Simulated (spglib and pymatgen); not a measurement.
Space group Pnma (No. 62); a = 11.353 Å, b = 3.426 Å, c = 5.302 Å, α = β = γ = 90.00°

```json
[
 {"atom": "Li", "site": "4c", "symmetry": ".m.", "x": "0.0650", "y": "0.7500", "z": "0.4021"},
 {"atom": "Gd", "site": "4c", "symmetry": ".m.", "x": "0.1402", "y": "0.2500", "z": "0.9523"},
 {"atom": "O", "site": "4c", "symmetry": ".m.", "x": "0.4740", "y": "0.2500", "z": "0.2538"},
 {"atom": "O", "site": "4c", "symmetry": ".m.", "x": "0.2022", "y": "0.7500", "z": "0.1977"}
]
```

Task: List the spots of the zero-order Laue zone for the beam along [110].

Result: one of each Friedel pair, out to 0.81 1/Å (kinematic intensities, thin crystal, no double diffraction; above 0.5 % of the strongest):

```
hkl      g (1/Å)  d (Å)  I (%)
-------  -------  -----  -----
1 -1 1     0.358  2.790    100
1 -1 -1    0.358  2.790    100
002        0.377  2.651     45
1 -1 2     0.485  2.062     11
1 -1 -2    0.485  2.062     11
2 -2 0     0.610  1.640    0.9
2 -2 1     0.638  1.567    3.2
2 -2 -1    0.638  1.567    3.2
1 -1 3     0.643  1.556     30
1 -1 -3    0.643  1.556     30
2 -2 2     0.717  1.395    2.3
2 -2 -2    0.717  1.395    2.3
004        0.754  1.326     17
1 -1 4     0.814  1.229     11
1 -1 -4    0.814  1.229     11
```

Structure: Materials Project mp-21332, relaxed with DFT. By spglib and pymatgen, symprec 0.01 Å.
